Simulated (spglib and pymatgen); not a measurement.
```cif
data_Cu4Fe2Ge2S8
_chemical_formula_sum 'Fe2 Cu4 Ge2 S8'
_space_group_name_H-M_alt 'I-42m'
_space_group_IT_number 121
_space_group_name_Hall 'I -4 2'
_cell_length_a 5.33871
_cell_length_b 5.33871
_cell_length_c 10.46736
_cell_angle_alpha 90.000
_cell_angle_beta 90.000
_cell_angle_gamma 90.000
loop_
_atom_site_label
_atom_site_type_symbol
_atom_site_symmetry_multiplicity
_atom_site_Wyckoff_symbol
_atom_site_fract_x
_atom_site_fract_y
_atom_site_fract_z
_atom_site_occupancy
Fe1 Fe 2 a 0.00000 0.00000 0.00000 1
Cu1 Cu 4 d 0.00000 0.50000 0.25000 1
Ge1 Ge 2 b 0.00000 0.00000 0.50000 1
S1 S 8 i 0.25024 0.25024 0.37402 1
```

Problem. Decompose the zone-centre vibrations into irreducible representations and say which are IR or Raman active.

Solution. Point group -42m, 8 atoms in the primitive cell, 24 modes. Γ = 2A1 + A2 + 2B1 + 5B2 + 7E. Acoustic: B2 + E. IR active: 4B2 + 6E. Raman active: 2A1 + 2B1 + 4B2 + 6E. Silent: A2. (Labels as in phonopy's character tables, standard setting.)

Structure: Materials Project mp-22053, relaxed with DFT. (spglib and pymatgen; tolerance 0.01 Å.)
